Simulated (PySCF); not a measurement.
Gas-phase reaction: Sn2O2 + 4 H2 = 2 SnH4 + 2 O

Method: PySCF energies plus ideal-gas RRHO corrections (1 bar). † marks an energy on the PBE0/def2-TZVP geometry and frequencies; other levels use their own. MP2 freezes the core. Open shells (unrestricted): O (multiplicity 3, electronic degeneracy 9); the rest are closed-shell singlets. Spin-orbit splitting is ignored; it lowers the true energy and changes the entropy of O. Sn: scalar-relativistic def2 core potential, no spin-orbit coupling. Sn2O2: computed as isolated molecules; such fragments, hydroxides, amides, oligomers or adducts are transient or little studied in the gas. MP2 isn't extrapolated to the basis-set limit; its ΔH°(298 K) is 975.3 kJ in def2-SVP and 1125.5 kJ in def2-TZVPP. The harmonic model lacks anharmonicity and excited electronic states, which grow with temperature; levels with a mode under 35 cm⁻¹ are left out.

ΔH° and ΔS° at 298 K: MP2/def2-TZVPP† 1126 kJ, -55 J/K; PBE/def2-SVP 1059 kJ, -60 J/K; PBE0/def2-QZVP† 995 kJ, -55 J/K; PBE0/def2-TZVP 985 kJ, -55 J/K.

**Question.** With the heat capacities included, give log10 K (1 bar) at 1000, 1200, 1400, 2000, 2500 K from MP2/def2-TZVPP†, PBE/def2-SVP, PBE0/def2-QZVP†, PBE0/def2-TZVP.

**Answer.** 
| T (K) | MP2/def2-TZVPP† | PBE/def2-SVP | PBE0/def2-QZVP† | PBE0/def2-TZVP |
|---|---|---|---|---|
| 1000 | -62.2 | -59.0 | -55.4 | -54.9 |
| 1200 | -52.4 | -49.8 | -46.7 | -46.3 |
| 1400 | -45.4 | -43.1 | -40.5 | -40.2 |
| 2000 | -32.7 | -31.1 | -29.2 | -29.0 |
| 2500 | -26.6 | -25.4 | -23.9 | -23.7 |
